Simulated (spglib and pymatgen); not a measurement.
Space group Cmcm (No. 63); a = 3.1161 Å, b = 10.2278 Å, c = 7.5514 Å, α = β = γ = 90.00°

| atom | site | symmetry | x | y | z |
|---|---|---|---|---|---|
| V | 4c | m2m | 0.0000 | 0.0435 | 0.7500 |
| V | 8f | m.. | 0.0000 | 0.6244 | 0.0483 |
| As | 4c | m2m | 0.0000 | 0.2577 | 0.2500 |
| N | 4a | 2/m.. | 0.0000 | 0.0000 | 0.0000 |

Problem. Generate every atomic position in the conventional cell.

Solution. 20 atoms, in fractional coordinates:

```
atom       x       y       z
----  ------  ------  ------
V     0.0000  0.0435  0.7500
V     0.0000  0.9565  0.2500
V     0.5000  0.4565  0.2500
V     0.5000  0.5435  0.7500
V     0.0000  0.3756  0.5483
V     0.0000  0.3756  0.9517
V     0.0000  0.6244  0.0483
V     0.0000  0.6244  0.4517
V     0.5000  0.1244  0.0483
V     0.5000  0.1244  0.4517
V     0.5000  0.8756  0.5483
V     0.5000  0.8756  0.9517
As    0.0000  0.2577  0.2500
As    0.0000  0.7423  0.7500
As    0.5000  0.2423  0.7500
As    0.5000  0.7577  0.2500
N     0.0000  0.0000  0.0000
N     0.0000  0.0000  0.5000
N     0.5000  0.5000  0.0000
N     0.5000  0.5000  0.5000
```

Coordinates from mp-1079224 of the Materials Project (computed, not measured). Analysis: spglib and pymatgen, 0.01 Å.
